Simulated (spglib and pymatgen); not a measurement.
# CoSn3: one structure

A powder of CoSn₃ is tetragonal.

Simulated powder pattern, Cu Kα1, λ = 1.54056 Å (kinematic, ideal powder, no thermal factors, no anomalous dispersion; the 18 strongest lines at most, above 1 %, up to 2θ = 90°):

```tsv
2θ (°)	I/Imax (%)
10.37	12
28.30	34
31.46	51
32.71	16
33.05	21
34.41	100
36.82	86
40.46	21
42.25	13
42.82	75
45.81	44
56.25	23
61.18	20
62.20	23
63.78	22
65.67	12
68.90	17
74.81	16
```

Assign Miller indices and find the cell.

Centring I, a = 6.3011 Å, b = 6.3011 Å, c = 34.0962 Å, α = 90.00°, β = 90.00°, γ = 90.00°. Lines: 10.37° (004), 28.30° (200), 31.46° (0 0 12), 32.71° (213), 33.05° (1 1 10), 34.41° (215), 36.82° (217), 40.46° (220), 42.25° (1 1 14), 42.82° (2 0 12), 45.81° (312), 56.25° (2 1 17), 61.18° (2 1 19), 62.20° (415), 63.78° (417), 65.67° (0 0 24), 68.90° (3 3 10), 74.81° (3 3 14). The structure behind the pattern has space group I4₁/acd, origin choice 1 (No. 142); the lines alone need not fix it.

Structure: Materials Project mp-985707, relaxed with DFT. By spglib and pymatgen, symprec 0.01 Å.
